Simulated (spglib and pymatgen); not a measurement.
## YbPd2 structure problem

```
YbPd2
1.0
   -1.92664     1.92664     4.34228
    1.92664    -1.92664     4.34228
    1.92664     1.92664    -4.34228
Yb Pd
1 2
Direct
  0.00000   0.00000   0.00000
  0.75000   0.25000   0.50000
  0.25000   0.75000   0.50000
```

Question: Give the reciprocal lattice vectors (with 2π) and the volume of the Brillouin zone.

Answer: rows in 1/Å:
```
0.0000  1.6306  0.7235
1.6306  0.0000  0.7235
1.6306  1.6306  0.0000
```

Zone volume 3.847 Å⁻³.

Question: How many irreducible k-points remain of a Γ-centred 16×16×16 mesh, with time reversal?

Answer: 349 of 4096.

The structure is the DFT-relaxed one (GGA, GGA+U or r2SCAN) of Materials Project entry mp-1063517. (spglib and pymatgen; tolerance 0.01 Å.)
